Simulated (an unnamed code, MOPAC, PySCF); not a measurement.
KAl13, neutral singlet in the gas phase. The multiplicity was assumed; other spin states weren't computed. The geometry has C3v symmetry (within 0.05 Å) and had no frequency check at the DFT level, so a distortion to lower symmetry isn't ruled out.

Cartesian coordinates (Å):
```xyz
14

Al     0.0945    -0.2732     0.0491
Al    -1.1703     1.6583     1.3081
Al     1.0542     2.0866    -0.6040
Al    -0.7150    -2.7289     0.7022
Al     1.7032    -1.7314     1.5984
Al    -1.5333     1.0158    -1.5649
Al     1.4827     1.0039     1.9512
Al    -0.6644    -0.7205     2.5966
Al     1.3628    -2.3329    -1.0746
Al    -1.2248    -1.7076    -1.8131
Al     0.9209     0.0053    -2.4845
Al     2.7549    -0.0632    -0.3359
Al    -2.5242    -0.6505     0.4658
K     -1.5411     4.4382    -0.7944
```
Charge 0, multiplicity 1.

All levels are single points at this geometry (B3LYP-D3(BJ)/def2-SVP); Pople sets use spherical d functions. Orbital energies aren't observables, and empty levels follow the basis.

```tsv
level	HOMO (eV)	LUMO (eV)	gap (eV)	dipole (D)	vertical IE, Delta-SCF (eV)
CAM-B3LYP-D3(BJ)/def2-SVPD in the unnamed code	-5.95	-1.62	4.33	10.52	–
PBE-D3(BJ)/def2-SVPD in the unnamed code	-4.71	-2.86	1.85	10.66	6.32
PBE0-D3(BJ)/def2-SVPD in the unnamed code	-5.32	-2.41	2.91	10.71	6.39
B3LYP/6-31G* in PySCF	-4.99	-2.39	2.60	10.78	6.21
PBE/6-31G* in PySCF	-4.68	-2.84	1.84	10.83	–
HF/6-31G* in PySCF	-6.21	-0.44	5.77	9.89	–
AM1 in MOPAC	-6.56	-2.07	4.50	10.53	–
PM3 in MOPAC	-9.37	-5.17	4.20	12.53	–
PM6 in MOPAC	-5.69	-1.76	3.93	11.59	–
PM7 in MOPAC	-7.88	-3.35	4.52	13.88	–
```

The unnamed code is an electronic-structure program.
